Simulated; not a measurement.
This concerns the energy of the reaction as written. Reaction: Ti (hcp) + 2 Se (P3₁21) → cell A. A negative value means that the right-hand side lies lower.

Cell A: a layer of TiSe2 (CdI2 type, P-3m1), 3 atoms, hexagonal cell of 3.48 Å (10.5 Å²), symmetry P-3m1, 3.1 Å thick under 16 Å of vacuum, in-plane vectors held at the crystal's; planes from bottom to top: Se | Ti | Se; all atoms within 0.5 Å of the crystal's sites, so no reconstruction; partly filled levels (a metallic host or states in the gap) with PBE; spin state with PBE: run without spin, k-point mesh 10×10×1.
```yaml
crystal:
  lattice:
    - [3.48150, 0.00000, 0.00000]
    - [-1.74075, 3.01507, 0.00000]
    - [0.00000, 0.00000, 18.81359]
  atoms:
    - { symbol: Se, position: [0.66667, 0.33333, 0.41682] }
    - { symbol: Ti, position: [0.00000, 0.00000, 0.50000] }
    - { symbol: Se, position: [0.33333, 0.66667, 0.58318] }
```

Reference: Ti (hcp, P6₃/mmc), 2 atoms in the cell; spin state with PBE: run without spin, k-point mesh 24×24×14 on the run's own vectors. Conventional cell: a = b = 2.8870 Å, c = 4.5768 Å, α = β = 90.00°, γ = 120.00°.

Reference: Se (P3₁21), 3 atoms in the cell, k-point mesh 12×12×8 on the run's own vectors. Conventional cell: a = 4.066 Å, b = 4.066 Å, c = 5.131 Å, α = 90.00°, β = 90.00°, γ = 120.00°.

Plane-wave PAW calculations with the program, its default PAW set, cutoff 420 eV, 500 eV for r2SCAN. The structures are at rest with PBE+D3(BJ), within the held lattices; other levels are single points on them. Neutral cells; Fermi-Dirac smearing of at most 0.10 eV in the solids, energies taken to zero width. The lattices are those relaxed with PBE+D3(BJ), so at other levels the solids can be strained, which adds to the spread. A dispersion term (D3(BJ), or D4 for r2SCAN) was computed beside these levels and is taken off wherever the name lacks it. Static lattices, no vibrational contributions.

Q: Give the value at the level r2SCAN+D4.

A: -3.79 eV, for Ti (hcp) + 2 Se (P3₁21) → cell A.

Q: What do the other levels give, and how wide is the spread?

A: 
```csv
Functional,value (eV),less r2SCAN+D4
PBE,-3.42,0.37
PBE+D3(BJ),-3.00,0.79
r2SCAN,-3.91,-0.12
```

The levels span 0.91 eV, from r2SCAN (-3.91) to PBE+D3(BJ) (-3.00).
